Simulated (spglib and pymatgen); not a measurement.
An unreduced description of a crystal follows.

```yaml
crystal:
  lattice:
    - [4.75686, 8.25249, 11.43658]
    - [6.50162, 16.30063, 4.90344]
    - [-2.89727, 16.50630, -10.70566]
  atoms:
    - { symbol: As, position: [0.82836, 0.31582, 0.40148] }
    - { symbol: As, position: [0.33727, 0.09078, 0.68838] }
    - { symbol: As, position: [0.43517, 0.18830, 0.79086] }
    - { symbol: As, position: [0.33727, 0.09078, 0.33962] }
    - { symbol: As, position: [0.73975, 0.18830, 0.63962] }
    - { symbol: As, position: [0.09152, 0.31582, 0.90148] }
    - { symbol: As, position: [0.73975, 0.18830, 0.29086] }
    - { symbol: As, position: [0.68092, 0.96326, 0.57776] }
    - { symbol: As, position: [0.94408, 0.96326, 0.07776] }
    - { symbol: As, position: [0.03269, 0.09078, 0.83962] }
    - { symbol: As, position: [0.03269, 0.09078, 0.18838] }
    - { symbol: As, position: [0.43517, 0.18830, 0.13962] }
    - { symbol: In, position: [0.38622, 0.63954, 0.15627] }
    - { symbol: In, position: [0.88622, 0.63954, 0.65627] }
    - { symbol: In, position: [0.38622, 0.63954, 0.97859] }
    - { symbol: In, position: [0.38622, 0.63954, 0.32297] }
    - { symbol: In, position: [0.88622, 0.63954, 0.47859] }
    - { symbol: In, position: [0.88622, 0.63954, 0.82297] }
    - { symbol: In, position: [0.88622, 0.63954, 0.00065] }
    - { symbol: In, position: [0.38622, 0.63954, 0.50065] }
    - { symbol: K, position: [0.66851, 0.18166, 0.81099] }
    - { symbol: K, position: [0.25275, 0.09742, 0.16825] }
    - { symbol: K, position: [0.51969, 0.18166, 0.62613] }
    - { symbol: K, position: [0.05205, 0.33584, 0.39147] }
    - { symbol: K, position: [0.25275, 0.09742, 0.85311] }
    - { symbol: K, position: [0.10393, 0.09742, 0.66825] }
    - { symbol: K, position: [0.94465, 0.94324, 0.58777] }
    - { symbol: K, position: [0.51969, 0.18166, 0.31099] }
    - { symbol: K, position: [0.66851, 0.18166, 0.12613] }
    - { symbol: K, position: [0.10393, 0.09742, 0.35311] }
    - { symbol: K, position: [0.82779, 0.33584, 0.89147] }
    - { symbol: K, position: [0.72039, 0.94324, 0.08777] }
```

Find the space group, the conventional cell and the occupied Wyckoff positions.

Orthorhombic, point group mmm, Pearson symbol oS64; the primitive cell holds 32 atoms. Sites, in one of the equivalent choices of origin:

Space group Cmce (No. 64); a = 19.8863 Å, b = 6.8214 Å, c = 14.8838 Å, α = 90.00°, β = 90.00°, γ = 90.00°

| atom | site | symmetry | x | y | z |
|---|---|---|---|---|---|
| K | 16g | 1 | 0.1576 | 0.2711 | 0.1756 |
| K | 8f | m.. | 0.0000 | 0.1519 | 0.3621 |
| In | 8d | 2.. | 0.2610 | 0.0000 | 0.0000 |
| In | 8d | 2.. | 0.0834 | 0.0000 | 0.0000 |
| As | 16g | 1 | 0.3256 | 0.2744 | 0.0977 |
| As | 8f | m.. | 0.0000 | 0.1619 | 0.1184 |

Coordinates from mp-583615 of the Materials Project (computed, not measured). (spglib and pymatgen; tolerance 0.01 Å.)
